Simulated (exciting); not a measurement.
BaMg2N2, space group P-3m1, Mg K edge of atom 2, with 4 N at 2.22 Å (tetrahedral, site symmetry 3m); the tensor is averaged over the atoms equivalent by symmetry. Method: exciting, all-electron LAPW+lo, LDA, exchange and screened direct term (singlet BSE), 4×4×2 shifted k points, 41 conduction bands, |G+q| up to 3 bohr⁻¹, full RPA screening with nempty = 68, Lorentzian half width 0.45 eV.

```
Ba Mg N
1.0
     3.72733    0.00000    0.00000
    -1.86367    3.22796    0.00000
     0.00000    0.00000    6.75569
Ba Mg N
1 2 2
Direct
  0.00000 0.00000 0.50000
  0.33333 0.66667 0.87736
  0.66667 0.33333 0.12264
  0.33333 0.66667 0.20561
  0.66667 0.33333 0.79439
```

Energy from the Kohn–Sham onset, core level to the lowest empty state found on the meshes used; scaled to the maximum of the polarisation mean:

```
E (eV)  curve 1  curve 2
  -3.5     0.02     0.03
  -3.0     0.02     0.03
  -2.5     0.03     0.04
  -2.0     0.03     0.05
  -1.5     0.04     0.08
  -1.0     0.06     0.14
  -0.5     0.09     0.30
   0.0     0.13     0.38
   0.5     0.15     0.43
   1.0     0.19     0.42
   1.5     0.32     0.52
   2.0     0.62     0.75
   2.5     0.71     0.76
   3.0     0.69     0.63
   3.5     0.80     0.73
   4.0     0.84     0.78
   4.5     0.90     0.64
   5.0     0.97     0.61
   5.5     0.89     0.64
   6.0     1.10     0.77
   6.5     1.09     0.70
   7.0     1.01     0.75
   7.5     0.81     0.79
   8.0     0.78     0.73
   8.5     0.76     0.76
   9.0     0.73     0.92
   9.5     0.73     1.06
  10.0     0.68     1.06
  10.5     0.67     0.90
  11.0     0.76     0.86
  11.5     0.72     0.91
  12.0     0.77     0.99
  12.5     0.72     0.76
  13.0     0.70     0.59
  13.5     0.66     0.45
  14.0     0.66     0.38
  14.5     0.58     0.38
  15.0     0.51     0.38
  15.5     0.52     0.38
  16.0     0.55     0.39
  16.5     0.53     0.41
  17.0     0.48     0.51
  17.5     0.52     0.62
  18.0     0.50     0.69
  18.5     0.43     0.63
  19.0     0.39     0.50
  19.5     0.41     0.47
  20.0     0.44     0.46
  20.5     0.43     0.47
  21.0     0.39     0.37
  21.5     0.34     0.28
```

Q: The curves are the diagonal elements of Im ε for ε ∥ c and ⊥ c. Which is which?

Curve 1: ε ⊥ c, maxima 4.9 eV (0.98), 6.2 eV (1.12) and 8.2 eV (0.79); 6 lower ones aren't listed. Curve 2: ε ∥ c, maxima 2.3 eV (0.82), 9.8 eV (1.09) and 11.9 eV (1.00); 5 lower ones aren't listed. A K edge probes the empty p states along ε, which follow the bonds' lengths and directions.

Measured cost of this study's runs, whether or not they are used above (exciting, LDA, LAPW, BaMg2N2, 5 atoms), all on 4 MPI ranks of Intel Xeon at 2.50GHz (Skylake/Cascade Lake), shared host:

| run | k-mesh | empty bands | runs | wall time |
| --- | --- | --- | --- | --- |
| SCF | 5×5×2 | – | 2 | 1.7 min each |
| core-level BSE | 4×4×2 | 41 | 1 | 28 min |

Each time is that of one step. Some steps read the files of earlier runs, which need not all be listed here.

[Banner, clock and machine lines of the logs are left out without a mark of their own.]

[Logs are printed without paths, hosts, clocks, repeated set-up lines and the standing remarks that a program may print on its own settings, such as how far it seeks lower states.]

[Hosts, paths, dates, database ids (printed as entryN), source tags and the programs' standing remarks are cut or masked in the printed files.]
